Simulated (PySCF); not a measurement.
Gas-phase reaction: 2 SiH₃ + 3 SiO = SiO(OH)₂ + 4 SiH

Method: PySCF energies (xtb for GFN2) plus ideal-gas RRHO corrections (1 bar). † marks an energy on the PBE0/def2-TZVP geometry and frequencies; other levels use their own. MP2 and CCSD(T) freeze the core. 6-31G* has spherical d functions here. Open shells (unrestricted): SiH₃ (multiplicity 2), SiH (multiplicity 2, electronic degeneracy 4); the rest are closed-shell singlets. GFN2 has no spin-polarisation term. Spin-orbit splitting is ignored; it lowers the true energy and changes the entropy of SiH. B3LYP is the form with VWN-RPA correlation. SiO(OH)₂: computed as isolated molecules; such fragments, hydroxides, amides, oligomers or adducts are transient or little studied in the gas. MP2 isn't extrapolated to the basis-set limit; its ΔH°(298 K) is 624.4 kJ in def2-SVP and 621.1 kJ in def2-TZVPP. CCSD(T) isn't extrapolated to the basis-set limit; its ΔH°(298 K) is 574.9 kJ in def2-SVP and 552.5 kJ in def2-TZVPP. The harmonic model lacks anharmonicity and excited electronic states, which grow with temperature; levels with a mode under 35 cm⁻¹ are left out. Internal rotation in SiO(OH)₂ is treated as a harmonic vibration of one conformer, which makes the entropy rough. Warning, large T1 diagnostic: SiO (CCSD(T)/def2-SVP†).

```
level               ΔE electronic, kJ  ΔH°(298 K), kJ  ΔS°(298 K), J/K  ΔG°(2000 K), kJ
------------------  -----------------  --------------  ---------------  ---------------
B3LYP/6-31G*                      584             586               18              522
BLYP/def2-TZVP†                   600             604               17              543
CCSD(T)/def2-SVP†                 571             575               17              514
GFN2-xTB                          718             711               15              654
HF/6-31G*                         400             402               15              341
M06-2X/def2-TZVP†                 546             550               17              490
MP2/def2-SVP†                     620             624               17              564
MP2/def2-TZVPP†                   617             621               17              560
PBE0/def2-TZVP                    532             536               17              475
ωB97M-V/def2-TZVP†                574             578               17              517
```
ΔH° is lowest at HF/6-31G* and highest at GFN2-xTB. No reference value is set beside these.
